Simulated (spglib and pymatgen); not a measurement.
## Nd₃Bi₄Au₃: a form to analyse

```
CELL_PARAMETERS angstrom
     -5.13907     5.13907     5.13907
      5.13907    -5.13907     5.13907
      5.13907     5.13907    -5.13907
ATOMIC_POSITIONS crystal
  Nd 0.87500 0.25000 0.12500
  Nd 0.75000 0.37500 0.62500
  Nd 0.62500 0.75000 0.37500
  Nd 0.25000 0.12500 0.87500
  Nd 0.12500 0.87500 0.25000
  Nd 0.37500 0.62500 0.75000
  Bi 0.67634 0.50000 0.00000
  Bi 0.50000 0.00000 0.17634
  Bi 0.00000 0.67634 0.50000
  Bi 0.32366 0.32366 0.32366
  Bi 0.82366 0.82366 0.82366
  Bi 0.00000 0.17634 0.50000
  Bi 0.50000 0.00000 0.67634
  Bi 0.17634 0.50000 0.00000
  Au 0.37500 0.25000 0.62500
  Au 0.75000 0.87500 0.12500
  Au 0.12500 0.75000 0.87500
  Au 0.25000 0.62500 0.37500
  Au 0.62500 0.37500 0.25000
  Au 0.87500 0.12500 0.75000
```

**Question.** Give it as an XYZ file.

**Answer.** 
```xyz
20
Lattice="-5.1391 5.1391 5.1391 5.1391 -5.1391 5.1391 5.1391 5.1391 -5.1391" Properties=species:S:1:pos:R:3 pbc="T T T"
Nd    -2.5695     3.8543     5.1391
Nd     1.2848     5.1391     2.5695
Nd     2.5695     1.2848     5.1391
Nd     3.8543     5.1391    -2.5695
Nd     5.1391    -2.5695     3.8543
Nd     5.1391     2.5695     1.2848
Bi    -0.9062     0.9062     6.0453
Bi    -1.6633     3.4758     1.6633
Bi     6.0453    -0.9062     0.9062
Bi     1.6633     1.6633     1.6633
Bi     4.2328     4.2328     4.2328
Bi     3.4758     1.6633    -1.6633
Bi     0.9062     6.0453    -0.9062
Bi     1.6633    -1.6633     3.4758
Au     2.5695     3.8543     0.0000
Au     1.2848     0.0000     7.7086
Au     7.7086     1.2848     0.0000
Au     3.8543     0.0000     2.5695
Au     0.0000     2.5695     3.8543
Au     0.0000     7.7086     1.2848
```

The structure is the DFT-relaxed one (GGA, GGA+U or r2SCAN) of Materials Project entry mp-1105400. Analysis: spglib and pymatgen, 0.01 Å.
